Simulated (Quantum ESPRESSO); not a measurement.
## Quick settings and what they miss: LiMg5 (P1, 6 atoms in the cell)

Self-consistent single point.

```
CELL_PARAMETERS angstrom
      5.76056    -1.57617     0.00000
      5.76056     1.57617     0.00000
     -1.87948     0.00000     7.23911
ATOMIC_POSITIONS crystal
  Li 0.38687 0.38371 0.27853
  Mg 0.03360 0.96980 0.01248
  Mg 0.65495 0.67683 0.32798
  Mg 0.05312 0.05517 0.60069
  Mg 0.32595 0.35437 0.66835
  Mg 0.71218 0.72679 0.94531
```

Method of the run: LDA (PZ), GBRV 1.5 ultrasoft (LDA) pseudopotentials (plane waves; Quantum ESPRESSO 7.5).

Base settings: ecutwfc = 40 Ry; ecutrho = 200 Ry; occupations = smearing; smearing = marzari-vanderbilt; degauss = 0.0099958 Ry; potentials = {Li: li_lda_v1.4.uspp.F.UPF, Mg: mg_lda_v1.4.uspp.F.UPF}; K_POINTS = automatic 6 6 3 0 0 0; conv_thr = 1e-08 Ry; mixing_beta = 0.3.

Tight run (finer mesh or higher cutoff; not a proven limit): ecutwfc: 40 Ry → 56 Ry; ecutrho: 200 Ry → 280 Ry; conv_thr: 1e-08 Ry → 7.3e-11 Ry; K_POINTS: automatic 6 6 3 0 0 0 → automatic 9 9 5 0 0 0. It gave Fermi level (on the code's own zero) 4.72 eV; pressure -1.40 GPa; largest force (vector length) 0.279 eV/Å.

Quick runs, as changes from the base:
- A: the base itself
- B: ecutwfc: 40 Ry → 24 Ry; ecutrho: 200 Ry → 120 Ry; degauss: 0.0099958 Ry → 0.019992 Ry; K_POINTS: automatic 6 6 3 0 0 0 → automatic 6 6 6 0 0 0
- C: ecutwfc: 40 Ry → 20 Ry; ecutrho: 200 Ry → 100 Ry; K_POINTS: automatic 6 6 3 0 0 0 → automatic 4 4 4 0 0 0
- D: ecutwfc: 40 Ry → 24 Ry; ecutrho: 200 Ry → 120 Ry; degauss: 0.0099958 Ry → 0.019992 Ry; conv_thr: 1e-08 Ry → 7.3e-05 Ry; K_POINTS: automatic 6 6 3 0 0 0 → automatic 3 3 3 0 0 0
- E: ecutwfc: 40 Ry → 35 Ry; ecutrho: 200 Ry → 280 Ry; pseudopotentials: {Li: li_lda_v1.4.uspp.F.UPF, Mg: mg_lda_v1.4.uspp.F.UPF} → {Li: li_pbe_v1.4.uspp.F.UPF, Mg: mg_pbe_v1.4.uspp.F.UPF}; K_POINTS: automatic 6 6 3 0 0 0 → automatic 4 4 4 0 0 0; input_dft: default → pbesol [PBEsol]

Energies are extrapolated to zero smearing width, which holds to low order in the width alone (under cold and Methfessel-Paxton smearing the free energy itself is taken).

Dashes: time of D, under 30 s; energy of E, another energy zero.

† marks runs with another functional, U, potentials or spin treatment: their distance from the tight run is not a convergence error alone.

The count of work is k-points × plane waves × bands × iterations; it is no time. Core times come from one kind of shared machine and are given to one figure; runs under 30 s give none.

The starting cell comes from a database of computed structures (which also holds hypothetical and non-ambient phases and stackings), without a prior relaxation at this level. Its atoms were displaced at random from the sites of space group no. 8. Without a gap this mesh is coarse (it stands for a supercell whose shortest vector is 19 Å).

| run | energy less tight (meV/atom) | pressure less tight (GPa) | largest miss in a force vector (eV/Å) | count of work / tight | core time / tight (rough) |
|---|---|---|---|---|---|
| A | 5.1 | 0.09 | 0.036 | 0.12 | 0.2 |
| B | 1295.1 | -55.57 | 0.030 | 0.11 | 0.1 |
| C | 5311.7 | -177.33 | 0.049 | 0.030 | 0.04 |
| D | 1361.7 | -56.69 | 0.120 | 0.0090 | – |
| E† | – | 0.80 | 0.044 | 0.071 | 0.09 |

Among the runs at the tight run's level, the energy misses run from 5.1 to 5311.7 meV/atom.

Left out of this page: 1 run of the series outside the window shown, repeating another row's setting, or not comparable.
